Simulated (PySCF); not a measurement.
Gas-phase reaction: 3 C2H6 ⇌ 2 C3H8 + H2

Method: PySCF energies (xtb for GFN2) plus ideal-gas RRHO corrections (1 bar). Table values come from the NASA 1993 polynomials. † marks an energy on the PBE0/def2-TZVP geometry and frequencies; other levels use their own. CCSD(T) freezes the core. 6-31G* has spherical d functions here. All species are closed-shell singlets. B3LYP is the form with VWN-RPA correlation. CCSD(T) isn't extrapolated to the basis-set limit; its ΔH°(298 K) is 44.5 kJ in def2-SVP and 43.3 kJ in def2-TZVPP. The harmonic model lacks anharmonicity and excited electronic states, which grow with temperature; levels with a mode under 35 cm⁻¹ are left out. Internal rotation in C2H6, C3H8 is treated as a harmonic vibration of one conformer, which makes the entropy rough.

log10 K (1 bar standard state):

```csv
T (K),table,B3LYP/6-31G*,B3LYP/def2-TZVP†,CCSD(T)/def2-SVP†,GFN2-xTB,HF/6-31G*
500,-5.1,-6.5,-6.6,-5.4,-5.3,-7.8
800,-3.2,-4.1,-4.2,-3.4,-3.3,-4.9
1000,-2.5,-3.2,-3.3,-2.7,-2.5,-3.9
1400,-1.7,-2.2,-2.2,-1.8,-1.7,-2.7
2500,-0.7,-0.9,-1.0,-0.7,-0.6,-1.3
```
Ten kJ in ΔG° is worth 1.04 decades in K at 500 K and 0.21 at 2500 K.
